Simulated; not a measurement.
Band structure of a (001) slab of TlSb (cut from a parent of space group no. 221; 4 atoms in the cell).

```xyz
4
Lattice="3.9006 0.0000 0.0000 0.0000 3.9006 0.0000 0.0000 0.0000 15.8508" Properties=species:S:1:pos:R:3 pbc="T T T"
Tl     0.0000     0.0000     6.9503
Tl     0.0000     0.0000    10.8508
Sb     1.9503     1.9503     5.0000
Sb     1.9503     1.9503     8.9005
```

Level of theory: PBE, PAW files (plane waves).

Settings: kpoints.mp_grid.grid = 7 7 1; hamiltonian.xc = pbe; hamiltonian.pseudopotentials = {kind: paw} (the program's default PAW files); scf.occupations.method = fermi_dirac; scf.occupations.width = 0.05 eV; kpoints.band_path.path = [[0.5, 0.5, 0.0], [0.0, 0.0, 0.0], [0.0, 0.5, 0.0], [0.5, 0.5, 0.0]]; kpoints.band_path.npoints = 8.

The starting cell comes from a database of computed structures (which also holds hypothetical and non-ambient phases and stackings), without a prior relaxation at this level. The slab is cut from that crystal, and its faces are unrelaxed. Spin-orbit coupling is off. The two faces of this cut differ, and no dipole correction was used.

Levels in eV from the Fermi level, bands 25 to 32:
| point | 25 | 26 | 27 | 28 | 29 | 30 | 31 | 32 |
|---|---|---|---|---|---|---|---|---|
| M | -3.32 | -3.32 | -1.96 | -1.96 | -0.78 | 0.81 | 0.96 | 0.96 |
| Γ | -0.63 | 0.01 | 0.01 | 0.17 | 1.12 | 1.12 | 1.87 | 3.76 |
| X | -2.85 | -2.76 | -0.57 | -0.35 | 1.45 | 1.83 | 2.14 | 3.29 |

Bands cross the Fermi level along this path, so the cell is metallic at this level.

Keys are those of the program.
